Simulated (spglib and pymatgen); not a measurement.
Space group Pmn2₁ (No. 31); a = 6.281 Å, b = 5.415 Å, c = 4.915 Å, α = β = γ = 90.00°

```json
[
 {"atom": "Li", "site": "4b", "symmetry": "1", "x": "0.2471", "y": "0.6675", "z": "0.0099"},
 {"atom": "Li", "site": "2a", "symmetry": "m..", "x": "0.5000", "y": "0.1660", "z": "0.0116"},
 {"atom": "V", "site": "2a", "symmetry": "m..", "x": "0.0000", "y": "0.1694", "z": "0.0010"},
 {"atom": "O", "site": "4b", "symmetry": "1", "x": "0.2261", "y": "0.3202", "z": "0.1111"},
 {"atom": "O", "site": "2a", "symmetry": "m..", "x": "0.0000", "y": "0.1724", "z": "0.6514"},
 {"atom": "O", "site": "2a", "symmetry": "m..", "x": "0.0000", "y": "0.8669", "z": "0.1098"}
]
```

**Question.** With the formal charges Li +1, V +5, O -2, give the electrostatic site potentials and the Ewald energy per formula unit.

**Answer.** Ewald energy -262.16 eV per Li3VO4 (-25295 kJ/mol). Potentials: Li (4b) -16.32 V, Li (2a) -15.65 V, V (2a) -51.98 V, O (4b) 26.56 V, O (2a at 0.000, 0.172, 0.651) 27.72 V, O (2a at 0.000, 0.867, 0.110) 27.23 V (zero of potential: the cell average). This is the point-charge term alone, without repulsion, polarisation or covalency.

Coordinates from mp-19219 of the Materials Project (computed, not measured). Worked out with spglib and pymatgen to 0.01 Å.
